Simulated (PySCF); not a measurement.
Gas-phase reaction: N₂ + 3 SiH₂F → SiF₃NH₂ + SiN + SiH₄

Computed with PySCF (xtb for GFN2) and rigid-rotor harmonic-oscillator thermochemistry at 1 bar. † marks an energy on the PBE0/def2-TZVP geometry and frequencies; other levels use their own. 6-31G* has spherical d functions here. Open shells (unrestricted): SiH₂F (multiplicity 2), SiN (multiplicity 2); the rest are closed-shell singlets. GFN2 has no spin-polarisation term. B3LYP is the form with VWN-RPA correlation. SiH₂F, SiF₃NH₂: computed as isolated molecules; such fragments, hydroxides, amides, oligomers or adducts are transient or little studied in the gas. The harmonic model lacks anharmonicity and excited electronic states, which grow with temperature; levels with a mode under 35 cm⁻¹ are left out. Internal rotation in SiF₃NH₂ is treated as a harmonic vibration of one conformer, which makes the entropy rough.

ΔH° and ΔS° at 298 K: B3LYP/6-31G* -224 kJ, -193 J/K; B3LYP/def2-TZVP† -219 kJ, -193 J/K; GFN2-xTB -416 kJ, -190 J/K; PBE/def2-TZVP† -223 kJ, -193 J/K.

Problem. With the heat capacities included, give log10 K (1 bar) at 1200, 1600, 1800, 2000, 2500 K from B3LYP/6-31G*, B3LYP/def2-TZVP†, GFN2-xTB, PBE/def2-TZVP†.

Solution. 
```
T (K)  B3LYP/6-31G*  B3LYP/def2-TZVP†  GFN2-xTB  PBE/def2-TZVP†
-----  ------------  ----------------  --------  --------------
1200           -0.1              -0.3       8.3            -0.1
1600           -2.4              -2.5       3.8            -2.4
1800           -3.1              -3.3       2.4            -3.2
2000           -3.7              -3.9       1.2            -3.8
2500           -4.8              -4.9      -0.8            -4.8
```
